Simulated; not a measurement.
Mean bond length (Å) of eight compounds of closed-shell metals: PBE-D3(BJ) beside B3LYP-D3(BJ), computed with an electronic-structure code for isolated molecules in the bases named; differences from unrounded values. The eight are the first of their class met in an unordered collection, after screening for sound electronic states; none was chosen by its value. Each level has its own optimised geometry.

| molecule | basis | B3LYP-D3(BJ) | PBE-D3(BJ) | difference |
|---|---|---|---|---|
| Al(AsH2)(F)(Me) (CH5AlAsF), SMILES [Al]([F])([CH3])[AsH2] | def2-SVP | 1.554 | 1.563 | 0.009 |
| Al(F)(OMe)(SiH3) (CH₆AlFOSi), SMILES C[O][Al]([F])[SiH3] | def2-SVP | 1.498 | 1.508 | 0.010 |
| Al(F)(Cl)(Et) (C2H5AlClF), SMILES C[CH2][Al]([F])[Cl] | def2-SVP | 1.418 | 1.426 | 0.007 |
| C2H4FGa, SMILES C=[CH][GaH][F] | def2-SVP | 1.416 | 1.424 | 0.008 |
| Al(Me)2(NH2) (C2H8AlN), SMILES [CH3][Al]([CH3])[NH2] | def2-SVP | 1.306 | 1.313 | 0.007 |
| CH3BrZn, SMILES [CH3][Zn][Br] | def2-SVP | 1.502 | 1.504 | 0.001 |
| Ga(Me)(OH)2 (CH5GaO2), SMILES [CH3][Ga]([OH])[OH] | def2-SVP | 1.347 | 1.356 | 0.008 |
| Ga(Cl)2(OH)(NH3) (Cl2GaH4NO), SMILES N.[Cl][Ga]([OH])[Cl] (of its parts, which are bonded in the computed structure), neutral, multiplicity 1 | def2-SVP | 1.535 | 1.542 | 0.007 |

PBE-D3(BJ) lies below B3LYP-D3(BJ) in 0 and above it in 8 of the eight; the mean signed difference is 0.007 and the largest 0.010 Å.
